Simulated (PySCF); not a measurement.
Al(F)2(NMe2) (C₂H₆AlF₂N), SMILES C[N](C)[Al]([F])[F].

The structure is a stationary point at B3LYP-D3(BJ)/def2-SVP. The structure was generated by enumeration; whether it is a known compound was not checked. The values are those of a single conformer.

Two levels are set side by side: PBE/def2-TZVP (PySCF) and ωB97X/def2-TZVP (PySCF). Same geometry, gas phase. Differences are taken from unrounded values.

```
quantity                     ωB97X    PBE  PBE minus ωB97X
---------------------------  -----  -----  ---------------
orbital gap (eV)             10.50   3.97            -6.54
highest occupied level (eV)  -9.19  -5.52             3.67
lowest empty level (eV)       1.32  -1.55            -2.87
dipole moment (D)             2.32   2.33             0.01
mean polarisability (bohr³)   52.6   57.2              4.6
```

Without exact exchange PBE keeps part of each electron's self-repulsion, which lifts occupied levels and narrows the gap. PBE's more diffuse valence density responds more strongly to a field. Differences between two approximate levels are no errors against the true value.

Rough cost on one machine, each run with all the roots and properties that it gave: ωB97X against PBE within a factor of 2.
